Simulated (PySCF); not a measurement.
A structure optimised at PBE-D3(BJ)/def2-SVP, used in a PySCF frequency run:

```
C
F 1 1.3375
F 1 1.3375 2 108.34
Cl 1 1.7848 2 109.32 3 119.06
Cl 1 1.7848 2 109.32 3 -119.06
```
Charge 0, spin multiplicity 1.

Problem. Write its SMILES, formula and point group.

Solution. FC(F)(Cl)Cl, CCl2F2, C2v

Problem. What are its rotational constants (standard atomic weights)?

Solution. 4.0202, 2.5478, 2.1532 GHz
